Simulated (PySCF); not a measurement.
Si(F)2(Br)(Me) (CH₃BrF₂Si), SMILES C[Si](F)(F)Br. Atoms are numbered in the order given.

```xyz
8

C     -1.5816    -1.6114     0.0000
Si     0.0686    -0.8025     0.0000
F      0.9278    -1.2467     1.2872
F      0.9278    -1.2467    -1.2872
Br    -0.0686     1.3910     0.0000
H     -2.1525    -1.3168     0.8926
H     -2.1525    -1.3168    -0.8926
H     -1.4660    -2.7061     0.0000
```
Charge 0, spin multiplicity 1.

Coordinates come from a PBE0-D3(BJ)/def2-SVP optimisation.

All values below come from PySCF with CAM-B3LYP/def2-TZVP.

ESP charges are fitted to the potential on shells at 1.4 to 2.0 van der Waals radii. Atomic charges (e):

```tsv
atom	IAO	Löwdin	Mulliken	ESP fit	meta-Löwdin
C1	-0.78	-0.43	-0.47	-0.72	-0.63
Si2	1.56	-0.28	0.81	0.72	1.43
F3	-0.53	0.02	-0.30	-0.25	-0.49
F4	-0.53	0.02	-0.30	-0.25	-0.49
Br5	-0.26	0.24	-0.18	-0.14	-0.25
H6	0.18	0.14	0.15	0.20	0.15
H7	0.18	0.14	0.15	0.20	0.15
H8	0.17	0.14	0.15	0.24	0.15
```

Q: Give the Mayer and Wiberg (Löwdin basis) orders of the bonds. (An estimate is asked for; the answer gives what the named calculation found.)

A: 
| bond | Mayer | Wiberg |
|---|---|---|
| C1–Si2 | 1.04 | 1.23 |
| Si2–F3 | 1.12 | 1.70 |
| Si2–F4 | 1.12 | 1.70 |
| Si2–Br5 | 1.20 | 1.78 |
| C1–H6 | 0.94 | 0.89 |
| C1–H7 | 0.94 | 0.89 |
| C1–H8 | 0.94 | 0.89 |
